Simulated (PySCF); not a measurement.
Gas-phase reaction: 2 BF₂OH → BF₂ + F + BF(OH)₂

Method: PySCF energies (xtb for GFN2) plus ideal-gas RRHO corrections (1 bar). † marks an energy on the PBE0/def2-TZVP geometry and frequencies; other levels use their own. MP2 freezes the core. 6-31G* has spherical d functions here. Open shells (unrestricted): BF₂ (multiplicity 2), F (multiplicity 2); the rest are closed-shell singlets. GFN2 has no spin-polarisation term. Spin-orbit splitting is ignored; it lowers the true energy and changes the entropy of F. B3LYP is the form with VWN-RPA correlation. BF₂OH, BF(OH)₂: computed as isolated molecules; such fragments, hydroxides, amides, oligomers or adducts are transient or little studied in the gas. MP2 isn't extrapolated to the basis-set limit.

| level | ΔH°(298 K), kJ |
|---|---|
| B3LYP/6-31G* | 719 |
| GFN2-xTB | 692 |
| HF/def2-TZVP† | ? |
| MP2/def2-TZVPP† | ? |
| ωB97M-V/def2-TZVP† | 722 |

Task: Complete the blanks.

Result: 
- HF/def2-TZVP†, ΔH°(298 K), kJ: 552
- MP2/def2-TZVPP†, ΔH°(298 K), kJ: 735
